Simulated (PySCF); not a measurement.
Gas-phase reaction: 2 SbBr3 + 3 I2 → 2 SbI3 + 3 Br2

Computed with PySCF (xtb for GFN2) and rigid-rotor harmonic-oscillator thermochemistry at 1 bar. † marks an energy on the PBE0/def2-TZVP geometry and frequencies; other levels use their own. MP2 and CCSD(T) freeze the core. All species are closed-shell singlets. I, Sb: scalar-relativistic def2 core potential, no spin-orbit coupling. Br: all electrons, no relativistic terms. MP2 isn't extrapolated to the basis-set limit. CCSD(T) isn't extrapolated to the basis-set limit.

```csv
level,"ΔH°(298 K), kJ"
CCSD(T)/def2-TZVPP†,?
GFN2-xTB,98
HF/def2-TZVP†,258
MP2/def2-SVP†,?
MP2/def2-TZVPP†,?
PBE/def2-TZVP†,211
PBE0/def2-QZVP†,?
PBE0/def2-SVP†,201
LDA/def2-TZVP†,209
```

Task: Some entries are withheld; supply them.

Result: 
- CCSD(T)/def2-TZVPP†, ΔH°(298 K), kJ: 218
- MP2/def2-SVP†, ΔH°(298 K), kJ: 220
- MP2/def2-TZVPP†, ΔH°(298 K), kJ: 208
- PBE0/def2-QZVP†, ΔH°(298 K), kJ: 223
